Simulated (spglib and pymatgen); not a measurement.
```cif
data_Ca6O12Re2
_chemical_formula_sum 'Ca6 Re2 O12'
_space_group_name_H-M_alt 'P21/c'
_space_group_IT_number 14
_space_group_name_Hall '-P 2ybc'
_cell_length_a 5.51589
_cell_length_b 5.83148
_cell_length_c 9.69891
_cell_angle_alpha 90.000
_cell_angle_beta 124.216
_cell_angle_gamma 90.000
loop_
_space_group_symop_operation_xyz
  'x, y, z'
  '-x, -y, -z'
  '-x, y+1/2, -z+1/2'
  'x, -y+1/2, z+1/2'
loop_
_atom_site_label
_atom_site_type_symbol
_atom_site_symmetry_multiplicity
_atom_site_Wyckoff_symbol
_atom_site_fract_x
_atom_site_fract_y
_atom_site_fract_z
_atom_site_occupancy
Ca1 Ca 4 e 0.73885 0.43918 0.25343 1
Ca2 Ca 2 c 0.00000 0.00000 0.50000 1
Re1 Re 2 b 0.50000 0.50000 0.50000 1
O1 O 4 e 0.15861 0.55458 0.27353 1
O2 O 4 e 0.40280 0.72070 0.07173 1
O3 O 4 e 0.26477 0.17139 0.04756 1
```

Q: Do the factor-group analysis of the Γ-point phonons.

A: Point group 2/m, 20 atoms in the primitive cell, 60 modes. Γ = 12Ag + 12Bg + 18Au + 18Bu. Acoustic: Au + 2Bu. IR active: 17Au + 16Bu. Raman active: 12Ag + 12Bg. Silent: none. (Labels as in phonopy's character tables, standard setting.)

The structure is the DFT-relaxed one (GGA, GGA+U or r2SCAN) of Materials Project entry mp-9457. Analysis: spglib and pymatgen, 0.01 Å.
